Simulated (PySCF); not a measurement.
Gas-phase reaction: SiH4 + HCHO (formaldehyde) + C2H6 → (CH3)3SiOH + 2 H

Energies from PySCF, thermal terms from the rigid-rotor harmonic-oscillator model, ideal gas at 1 bar. † marks an energy on the PBE0/def2-TZVP geometry and frequencies. MP2 and CCSD(T) freeze the core. Open shells (unrestricted): H (multiplicity 2); the rest are closed-shell singlets. B3LYP is the form with VWN-RPA correlation. MP2 isn't extrapolated to the basis-set limit; its ΔH°(298 K) is 122.5 kJ in def2-SVP and 75.8 kJ in def2-TZVPP. CCSD(T) isn't extrapolated to the basis-set limit. The harmonic model lacks anharmonicity and excited electronic states, which grow with temperature; levels with a mode under 35 cm⁻¹ are left out. Internal rotation in C2H6, (CH3)3SiOH is treated as a harmonic vibration of one conformer, which makes the entropy rough.

```tsv
level	ΔE electronic, kJ	ΔH°(298 K), kJ	ΔS°(298 K), J/K	ΔG°(800 K), kJ
B3LYP/def2-TZVP†	178	164	-50	188
CCSD(T)/def2-SVP†	188	173	-50	198
MP2/def2-SVP†	137	123	-50	147
MP2/def2-TZVPP†	91	76	-50	100
PBE/def2-TZVP†	137	123	-50	147
ωB97M-V/def2-TZVP†	125	111	-50	135
```
ΔH° is lowest at MP2/def2-TZVPP† and highest at CCSD(T)/def2-SVP†. No reference value is set beside these.
